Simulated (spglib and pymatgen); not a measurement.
Space group P6₃ (No. 173); a = 9.884 Å, b = 9.884 Å, c = 5.815 Å, α = 90.00°, β = 90.00°, γ = 120.00°

| atom | site | symmetry | x | y | z |
|---|---|---|---|---|---|
| Dy | 6c | 1 | 0.3570 | 0.1311 | 0.2541 |
| Cu | 2a | 3.. | 0.0000 | 0.0000 | 0.1957 |
| Ge | 2b | 3.. | 0.3333 | 0.6667 | 0.3362 |
| S | 6c | 1 | 0.0985 | 0.5183 | 0.4990 |
| S | 6c | 1 | 0.1610 | 0.2590 | 0.2169 |
| S | 2b | 3.. | 0.6667 | 0.3333 | 0.4572 |

In the conventional cell, repeated periodically, the Cu atom at (0.0000, 0.0000, 0.1957) of the first cell is replaced by Sc; no atom relaxes.

Question: Give the symmetry of the changed crystal and its independent sites.

Answer: Trigonal, point group 3 (order 3, from 6), Pearson symbol hP24. Geometry alone; nothing is said of energy. Sites in one of the equivalent settings:

Space group P3 (No. 143); a = 9.8843 Å, b = 9.8843 Å, c = 5.8148 Å, α = 90.00°, β = 90.00°, γ = 120.00°

```tsv
atom	site	symmetry	x	y	z
Dy	3d	1	0.2259	0.3570	0.7541
Dy	3d	1	0.3570	0.1311	0.2541
Sc	1a	3..	0.0000	0.0000	0.1957
Cu	1a	3..	0.0000	0.0000	0.6957
Ge	1b	3..	0.3333	0.6667	0.3362
Ge	1c	3..	0.6667	0.3333	0.8362
S	3d	1	0.5802	0.0985	0.9990
S	3d	1	0.0985	0.5183	0.4990
S	3d	1	0.2590	0.0980	0.7169
S	3d	1	0.1610	0.2590	0.2169
S	1c	3..	0.6667	0.3333	0.4572
S	1b	3..	0.3333	0.6667	0.9572
```

Structure: Materials Project mp-558740, relaxed with DFT. Analysis: spglib and pymatgen, 0.01 Å.
